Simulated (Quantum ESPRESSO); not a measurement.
Worked example: self-consistent single point of a (110) slab of W (cut from a parent of space group no. 229; 3 atoms in the cell) in Quantum ESPRESSO.

Level of theory: PBE, SSSP 1.1.2 efficiency (PBE) pseudopotentials (plane waves; Quantum ESPRESSO).

The change in words: vacuum of 5 angstrom (first run: 14 Å). Reference geometry:
```yaml
crystal:
  lattice:
    - [2.72296, 0.00000, 0.00000]
    - [-3.63061, 2.56723, 0.00000]
    - [0.00000, 0.00000, 18.44660]
  atoms:
    - { symbol: W, position: [0.00000, 0.00000, 0.37947] }
    - { symbol: W, position: [0.00000, 0.50000, 0.50000] }
    - { symbol: W, position: [0.00000, 0.00000, 0.62053] }
```

Reference input (self-consistent single point, DFT, PBE, plane waves, SSSP 1.1.2 efficiency (PBE) pseudopotentials): ecutwfc = 40 Ry; ecutrho = 320 Ry; occupations = smearing; smearing = fermi-dirac; degauss = 0.0073499 Ry; potentials = {W: W_pbe_v1.2.uspp.F.UPF}; K_POINTS = automatic 9 9 1 0 0 0; conv_thr = 1e-11 Ry; mixing_beta = 0.3. This run's input differs from it in these lines:

```diff
@@ -25,5 +25,5 @@
 ATOMIC_POSITIONS crystal
-W     0.0000000000    0.0000000000    0.3794740000
+W     0.0000000000    0.0000000000    0.2646460000
 W     1.0000000000    0.5000000000    0.5000000000
-W     0.0000000000    0.0000000000    0.6205260000
+W     0.0000000000    0.0000000000    0.7353540000
 K_POINTS automatic
@@ -33,3 +33,3 @@
   -3.6306090873     2.5672288766     0.0000000000
-   0.0000000000     0.0000000000    18.4466010000
+   0.0000000000     0.0000000000     9.4465900000
```

The program printed (abridged):

```
     Self-consistent Calculation

     iteration #  1     ecut=    40.00 Ry     beta= 0.30

     negative rho (up, down):  1.913E-01 0.000E+00

     total energy              =    -477.11998477 Ry
     estimated scf accuracy    <       0.44055005 Ry

     iteration #  2     ecut=    40.00 Ry     beta= 0.30

     negative rho (up, down):  1.917E-01 0.000E+00

     total energy              =    -477.07950421 Ry
     estimated scf accuracy    <       1.54574371 Ry

     iteration #  3     ecut=    40.00 Ry     beta= 0.30

     negative rho (up, down):  1.937E-01 0.000E+00

     total energy              =    -477.19922278 Ry
     estimated scf accuracy    <       0.05435617 Ry

   [... 12 blocks of this kind left out ...]

     iteration # 16     ecut=    40.00 Ry     beta= 0.30

     negative rho (up, down):  1.968E-01 0.000E+00

     total energy              =    -477.20592368 Ry
     estimated scf accuracy    <          1.2E-11 Ry

     iteration # 17     ecut=    40.00 Ry     beta= 0.30

     negative rho (up, down):  1.968E-01 0.000E+00
     End of self-consistent calculation

     the Fermi energy is    15.1257 ev

!    total energy              =    -477.20592368 Ry
     estimated scf accuracy    <          6.9E-13 Ry
     smearing contrib. (-TS)   =      -0.00701076 Ry
     internal energy E=F+TS    =    -477.19891292 Ry

     convergence has been achieved in  17 iterations

     negative rho (up, down):  1.968E-01 0.000E+00

     Forces acting on atoms (cartesian axes, Ry/au):

     atom    1 type  1   force =     0.00000000    0.00000000   -0.00158540
     atom    2 type  1   force =     0.00000000    0.00000000    0.00000000
     atom    3 type  1   force =     0.00000000    0.00000000    0.00158540

     Total force =     0.002242     Total SCF correction =     0.000004

     negative rho (up, down):  1.968E-01 0.000E+00
          total   stress  (Ry/bohr**3)                   (kbar)     P=      -62.41
  -0.00042012  -0.00009420   0.00000000          -61.80      -13.86        0.00
  -0.00009420  -0.00048672   0.00000000          -13.86      -71.60        0.00
   0.00000000   0.00000000  -0.00036586            0.00        0.00      -53.82

   JOB DONE.
```

The run converged in 17 iterations. Against the reference run the free energy falls by 28.4 meV/atom and the largest force goes from 0.119 to 0.041 eV/Å.

The starting cell has typed, rounded lattice constants, without a prior relaxation at this level. The slab is cut from that crystal, and its faces are unrelaxed. Its lattice was rescaled by up to half a per cent. Spin polarisation is off.

Cost on one core of a shared machine: roughly 50 s.
